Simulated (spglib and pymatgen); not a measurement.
LaSiAs3 in Pbca

Space group Pbca (No. 61); a = 5.9185 Å, b = 26.6015 Å, c = 6.0502 Å, α = β = γ = 90.00°

```json
[
 {"atom": "La", "site": "8c", "symmetry": "1", "x": "0.4980", "y": "0.0915", "z": "0.4995"},
 {"atom": "Si", "site": "8c", "symmetry": "1", "x": "0.0820", "y": "0.2926", "z": "0.0871"},
 {"atom": "As", "site": "8c", "symmetry": "1", "x": "0.2503", "y": "0.0001", "z": "0.2496"},
 {"atom": "As", "site": "8c", "symmetry": "1", "x": "0.4778", "y": "0.2881", "z": "0.0405"},
 {"atom": "As", "site": "8c", "symmetry": "1", "x": "0.4958", "y": "0.1255", "z": "0.0039"}
]
```

Question: Expand the sites to the full conventional cell.

Answer: 40 atoms, in fractional coordinates:

```
atom       x       y       z
----  ------  ------  ------
La    0.0020  0.5915  0.4995
La    0.0020  0.9085  0.9995
La    0.4980  0.0915  0.4995
La    0.4980  0.4085  0.9995
La    0.5020  0.5915  0.0005
La    0.5020  0.9085  0.5005
La    0.9980  0.0915  0.0005
La    0.9980  0.4085  0.5005
Si    0.0820  0.2074  0.5871
Si    0.0820  0.2926  0.0871
Si    0.4180  0.7074  0.5871
Si    0.4180  0.7926  0.0871
Si    0.5820  0.2074  0.9129
Si    0.5820  0.2926  0.4129
Si    0.9180  0.7074  0.9129
Si    0.9180  0.7926  0.4129
As    0.2497  0.5001  0.2496
As    0.2497  0.9999  0.7496
As    0.2503  0.0001  0.2496
As    0.2503  0.4999  0.7496
As    0.7497  0.5001  0.2504
As    0.7497  0.9999  0.7504
As    0.7503  0.0001  0.2504
As    0.7503  0.4999  0.7504
As    0.0222  0.7119  0.5405
As    0.0222  0.7881  0.0405
As    0.4778  0.2119  0.5405
As    0.4778  0.2881  0.0405
As    0.5222  0.7119  0.9595
As    0.5222  0.7881  0.4595
As    0.9778  0.2119  0.9595
As    0.9778  0.2881  0.4595
As    0.0042  0.6255  0.0039
As    0.0042  0.8745  0.5039
As    0.4958  0.1255  0.0039
As    0.4958  0.3745  0.5039
As    0.5042  0.6255  0.4961
As    0.5042  0.8745  0.9961
As    0.9958  0.1255  0.4961
As    0.9958  0.3745  0.9961
```

Coordinates from mp-648984 of the Materials Project (computed, not measured). Analysis: spglib and pymatgen, 0.01 Å.
